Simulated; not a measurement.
Input file for the program: R-B3LYP-D3(BJ)/def2-TZVP on H4Si2 (SMILES [SiH2]=[SiH2]).

Input for the program:
```yaml
crystal:
  periodic: [false, false, false]
  atoms:
    - {symbol: Si, position_ang: [1.07892170, 0.04385106, -0.20626500]}
    - {symbol: Si, position_ang: [-1.07854325, -0.04295689, 0.20573012]}
    - {symbol: H, position_ang: [1.87641860, 1.10693949, 0.41957774]}
    - {symbol: H, position_ang: [1.88667830, -1.16420914, 0.00762753]}
    - {symbol: H, position_ang: [-1.88907567, 1.16361670, -0.00674835]}
    - {symbol: H, position_ang: [-1.87439969, -1.10724121, -0.41992205]}
basis:
  gaussian:
    orbitals: def2-TZVP
hamiltonian:
  xc: b3lyp
  dispersion: d3bj
relax: {f_tol: 0.003, max_steps: 120}
scf: {lower_state_search: off}
```

Output:

```
WARN dft: RAYON_NUM_THREADS=2 ignored (pool sized by the plan → 2); use --threads N
Functional definition: B3LYP
these checks for a lower state are left out or cut short: stability, starts, cluster_reference, orbital_swaps, neighbouring_geometries, increment
integrals: 0.02 GiB planned
698 factors; their error is unknown
mean field: 0.26 GiB planned
mean field evaluation 1: about -15819.3332 eV, gradient 1.3e1 eV
mean field evaluation 2: about -15819.8612 eV, gradient 7.1e0 eV
mean field evaluation 4: about -15820.0288 eV, gradient 2.8e-1 eV
mean field evaluation 8: about -15820.0802 eV, gradient 4.1e-2 eV
mean field -15820.08017477 eV, -581.3772231875 hartree, gradient 2.8e-6 eV, S^2 0.000000; 0 other end points of the search recorded, 0 dependent functions left out
the calculation of the forces begins
reference -15820.08042279 eV, -581.3772323019 hartree; 16, 16 occupied and 82, 82 virtual orbitals, 698 factors
relax step   1: F+E_penalty+E_count = -15820.30882008 eV  Δ(F+E_penalty+E_count) = +0.000e0 eV  max|allowed force component| = 4.086e-1 eV/Å  Δτ_max = 0.0000 Å  (12 SCF iters, accepted)
these checks for a lower state are left out or cut short: stability, starts, cluster_reference, orbital_swaps, neighbouring_geometries, increment
integrals: 0.02 GiB planned
698 factors; their error is unknown
mean field: 0.26 GiB planned
mean field evaluation 16: about -15820.0930 eV, gradient 3.4e-2 eV
mean field -15820.14366505 eV, -581.3795564120 hartree, gradient 2.3e-6 eV, S^2 0.000000; 0 other end points of the search recorded, 0 dependent functions left out
the calculation of the forces begins
reference -15820.14391022 eV, -581.3795654221 hartree; 16, 16 occupied and 82, 82 virtual orbitals, 698 factors
relax step   2: F+E_penalty+E_count = -15820.37376485 eV  Δ(F+E_penalty+E_count) = -6.494e-2 eV  max|allowed force component| = 2.168e-1 eV/Å  Δτ_max = 0.1039 Å  (18 SCF iters, accepted)
these checks for a lower state are left out or cut short: stability, starts, cluster_reference, orbital_swaps, neighbouring_geometries, increment
integrals: 0.02 GiB planned
698 factors; their error is unknown
mean field: 0.26 GiB planned
mean field -15820.15413982 eV, -581.3799413526 hartree, gradient 3.0e-6 eV, S^2 0.000000; 0 other end points of the search recorded, 0 dependent functions left out
the calculation of the forces begins
reference -15820.15438517 eV, -581.3799503691 hartree; 16, 16 occupied and 82, 82 virtual orbitals, 698 factors
relax step   3: F+E_penalty+E_count = -15820.38353748 eV  Δ(F+E_penalty+E_count) = -9.773e-3 eV  max|allowed force component| = 1.073e-1 eV/Å  Δτ_max = 0.0247 Å  (17 SCF iters, accepted)
these checks for a lower state are left out or cut short: stability, starts, cluster_reference, orbital_swaps, neighbouring_geometries, increment
integrals: 0.02 GiB planned
698 factors; their error is unknown
mean field: 0.26 GiB planned
mean field evaluation 32: about -15820.1542 eV, gradient 1.7e-5 eV
mean field -15820.15418854 eV, -581.3799431433 hartree, gradient 1.7e-6 eV, S^2 0.000000; 0 other end points of the search recorded, 0 dependent functions left out
the calculation of the forces begins
reference -15820.15443186 eV, -581.3799520852 hartree; 16, 16 occupied and 82, 82 virtual orbitals, 698 factors
relax step   4: F+E_penalty+E_count = -15820.38449588 eV  Δ(F+E_penalty+E_count) = -9.584e-4 eV  max|allowed force component| = 3.169e-1 eV/Å  Δτ_max = 0.0341 Å  (18 SCF iters, accepted)
these checks for a lower state are left out or cut short: stability, starts, cluster_reference, orbital_swaps, neighbouring_geometries, increment
integrals: 0.02 GiB planned
698 factors; their error is unknown
mean field: 0.26 GiB planned
mean field -15820.14732233 eV, -581.3796908146 hartree, gradient 2.8e-6 eV, S^2 0.000000; 0 other end points of the search recorded, 0 dependent functions left out
the calculation of the forces begins
reference -15820.14756432 eV, -581.3796997076 hartree; 16, 16 occupied and 82, 82 virtual orbitals, 698 factors
relax step   5: F+E_penalty+E_count = -15820.37579039 eV  Δ(F+E_penalty+E_count) = +8.705e-3 eV  max|allowed force component| = 5.742e-1 eV/Å  Δτ_max = 0.0593 Å  (16 SCF iters, rejected (line search))
these checks for a lower state are left out or cut short: stability, starts, cluster_reference, orbital_swaps, neighbouring_geometries, increment
integrals: 0.02 GiB planned
698 factors; their error is unknown
mean field: 0.26 GiB planned
mean field -15820.15826605 eV, -581.3800929888 hartree, gradient 1.9e-6 eV, S^2 0.000000; 0 other end points of the search recorded, 0 dependent functions left out
the calculation of the forces begins
reference -15820.15850920 eV, -581.3801019247 hartree; 16, 16 occupied and 82, 82 virtual orbitals, 698 factors
relax step   6: F+E_penalty+E_count = -15820.38772841 eV  Δ(F+E_penalty+E_count) = -3.233e-3 eV  max|allowed force component| = 6.806e-3 eV/Å  Δτ_max = 0.0118 Å  (18 SCF iters, accepted)
these checks for a lower state are left out or cut short: stability, starts, cluster_reference, orbital_swaps, neighbouring_geometries, increment
integrals: 0.02 GiB planned
698 factors; their error is unknown
mean field: 0.26 GiB planned
mean field -15820.15818741 eV, -581.3800900989 hartree, gradient 1.9e-6 eV, S^2 0.000000; 0 other end points of the search recorded, 0 dependent functions left out
the calculation of the forces begins
reference -15820.15843079 eV, -581.3800990432 hartree; 16, 16 occupied and 82, 82 virtual orbitals, 698 factors
relax step   7: F+E_penalty+E_count = -15820.38773456 eV  Δ(F+E_penalty+E_count) = -6.146e-6 eV  max|allowed force component| = 1.142e-2 eV/Å  Δτ_max = 0.0053 Å  (19 SCF iters, accepted)
these checks for a lower state are left out or cut short: stability, starts, cluster_reference, orbital_swaps, neighbouring_geometries, increment
integrals: 0.02 GiB planned
698 factors; their error is unknown
mean field: 0.26 GiB planned
mean field -15820.15828837 eV, -581.3800938093 hartree, gradient 2.0e-6 eV, S^2 0.000000; 0 other end points of the search recorded, 0 dependent functions left out
the calculation of the forces begins
reference -15820.15853170 eV, -581.3801027514 hartree; 16, 16 occupied and 82, 82 virtual orbitals, 698 factors
relax step   8: F+E_penalty+E_count = -15820.38775647 eV  Δ(F+E_penalty+E_count) = -2.191e-5 eV  max|allowed force component| = 1.373e-4 eV/Å  Δτ_max = 0.0020 Å  (12 SCF iters, accepted)
Total energy: -15820.38799980 eV, -581.3885355484 hartree
Atom 0 at     1.072526     0.027533    -0.118860 Å, force     0.000071    -0.000026    -0.000037 eV/Å
Atom 1 at    -1.072526    -0.027469     0.118869 Å, force    -0.000070    -0.000065     0.000027 eV/Å
Atom 2 at     1.827119     1.186929     0.402575 Å, force    -0.000023    -0.000084    -0.000008 eV/Å
Atom 3 at     1.840307    -1.233156    -0.037087 Å, force     0.000030     0.000125     0.000030 eV/Å
Atom 4 at    -1.840455     1.233126     0.037072 Å, force     0.000033    -0.000088    -0.000027 eV/Å
Atom 5 at    -1.826971    -1.186963    -0.402569 Å, force    -0.000041     0.000137     0.000016 eV/Å
Dipole moment:    -0.000001     0.000024     0.000004 e Å
Checks for a lower state left out: stability, starts, cluster_reference, orbital_swaps, neighbouring_geometries, increment
```

The run converged.

Cost: roughly 7 core-seconds.
